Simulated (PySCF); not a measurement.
Gas-phase reaction: 2 SiCl3F ⇌ 2 Si + 6 Cl + F2

Energies from PySCF, thermal terms from the rigid-rotor harmonic-oscillator model, ideal gas at 1 bar. † marks an energy on the PBE0/def2-TZVP geometry and frequencies; other levels use their own. MP2 and CCSD(T) freeze the core. 6-31G* has spherical d functions here. Open shells (unrestricted): Si (multiplicity 3), Cl (multiplicity 2); the rest are closed-shell singlets. Spin-orbit splitting is ignored; it lowers the true energy and changes the entropy of Si, Cl. B3LYP is the form with VWN-RPA correlation. MP2 isn't extrapolated to the basis-set limit. CCSD(T) isn't extrapolated to the basis-set limit.

```
level               ΔH°(298 K), kJ
------------------  --------------
B3LYP/def2-TZVP†              3276
CCSD(T)/def2-SVP†       (withheld)
HF/6-31G*                     2649
MP2/def2-SVP†                 3239
MP2/def2-TZVPP†         (withheld)
PBE/def2-SVP            (withheld)
PBE/def2-TZVP†                3385
PBE0/def2-SVP†                3308
PBE0/def2-TZVP                3395
LDA/def2-TZVP†          (withheld)
ωB97M-V/def2-TZVP†            3463
```

### Question
Some entries are withheld; supply them.

### Answer

- CCSD(T)/def2-SVP†, ΔH°(298 K), kJ: 3082
- MP2/def2-TZVPP†, ΔH°(298 K), kJ: 3505
- PBE/def2-SVP, ΔH°(298 K), kJ: 3328
- LDA/def2-TZVP†, ΔH°(298 K), kJ: 3811
